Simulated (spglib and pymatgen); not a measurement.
Simulated powder pattern, Cu Kα, λ = 1.54184 Å (kinematic, ideal powder, no thermal factors, no anomalous dispersion; the 14 strongest lines at most, above 1 %, up to 2θ = 90°):

```json
[
 {"2θ (°)": "17.93", "I/Imax (%)": "17"},
 {"2θ (°)": "18.23", "I/Imax (%)": "18"},
 {"2θ (°)": "25.68", "I/Imax (%)": "100"},
 {"2θ (°)": "33.82", "I/Imax (%)": "7.9"},
 {"2θ (°)": "41.50", "I/Imax (%)": "32"},
 {"2θ (°)": "43.08", "I/Imax (%)": "55"},
 {"2θ (°)": "49.44", "I/Imax (%)": "33"},
 {"2θ (°)": "52.19", "I/Imax (%)": "15"},
 {"2θ (°)": "60.13", "I/Imax (%)": "10"},
 {"2θ (°)": "66.47", "I/Imax (%)": "8.0"},
 {"2θ (°)": "68.78", "I/Imax (%)": "12"},
 {"2θ (°)": "76.80", "I/Imax (%)": "18"},
 {"2θ (°)": "80.06", "I/Imax (%)": "7.3"},
 {"2θ (°)": "81.48", "I/Imax (%)": "8.2"}
]
```

### Question
Which structure gives this pattern?
A) LiBr, Fm-3m (No. 225), a = b = c = 5.4454 Å, α = β = γ = 90.00°
B) LiCl, Fm-3m (No. 225), a = b = c = 5.0842 Å, α = β = γ = 90.00°
C) LiGe, I4₁/a, origin choice 1 (No. 88), a = b = 9.7319 Å, c = 5.7439 Å, α = β = γ = 90.00°
D) Ge2Mo, I4/mmm (No. 139), a = b = 3.3202 Å, c = 8.1864 Å, α = β = γ = 90.00°

### Answer
C, LiGe, I4₁/a, origin choice 1 (No. 88), a = b = 9.7319 Å, c = 5.7439 Å, α = β = γ = 90.00°

Other candidates: LiCl, DFT-relaxed, Materials Project mp-22905; LiBr, DFT-relaxed, Materials Project mp-23259; Ge2Mo, DFT-relaxed, Materials Project mp-10201.

Structure: Materials Project mp-9918, relaxed with DFT. Worked out with spglib and pymatgen to 0.01 Å.
